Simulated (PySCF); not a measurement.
Gas-phase reaction: 3 SnF₄ + 2 C₂F₅ ⇌ 3 SnF₂ + 4 CF₄

Method: PySCF energies plus ideal-gas RRHO corrections (1 bar). † marks an energy on the PBE0/def2-TZVP geometry and frequencies. MP2 freezes the core. Open shells (unrestricted): C₂F₅ (multiplicity 2); the rest are closed-shell singlets. Sn: scalar-relativistic def2 core potential, no spin-orbit coupling. C₂F₅: computed as isolated molecules; such fragments, hydroxides, amides, oligomers or adducts are transient or little studied in the gas. MP2 isn't extrapolated to the basis-set limit; its ΔH°(298 K) is -349.5 kJ in def2-SVP and -324.2 kJ in def2-TZVPP. The harmonic model lacks anharmonicity and excited electronic states, which grow with temperature; levels with a mode under 35 cm⁻¹ are left out. Internal rotation in C₂F₅ is treated as a harmonic vibration of one conformer, which makes the entropy rough.

ΔH° and ΔS° at 298 K: BLYP/def2-TZVP† -370 kJ, 237 J/K; HF/def2-TZVP† -255 kJ, 237 J/K; M06-2X/def2-TZVP† -264 kJ, 237 J/K; MP2/def2-SVP† -350 kJ, 237 J/K; MP2/def2-TZVPP† -324 kJ, 237 J/K; PBE0/def2-QZVP† -322 kJ, 237 J/K.

Q: With the heat capacities included, give log10 K (1 bar) at 800, 1000, 1600, 2000, 2500 K from BLYP/def2-TZVP†, HF/def2-TZVP†, M06-2X/def2-TZVP†, MP2/def2-SVP†, MP2/def2-TZVPP†, PBE0/def2-QZVP†.

A: 
```
T (K)  BLYP/def2-TZVP†  HF/def2-TZVP†  M06-2X/def2-TZVP†  MP2/def2-SVP†  MP2/def2-TZVPP†  PBE0/def2-QZVP†
-----  ---------------  -------------  -----------------  -------------  ---------------  ---------------
800               35.6           28.1               28.7           34.3             32.6             32.5
1000              30.4           24.4               24.9           29.4             28.0             27.9
1600              22.4           18.6               18.9           21.7             20.9             20.8
2000              19.6           16.6               16.8           19.0             18.4             18.3
2500              17.2           14.8               15.0           16.8             16.3             16.2
```
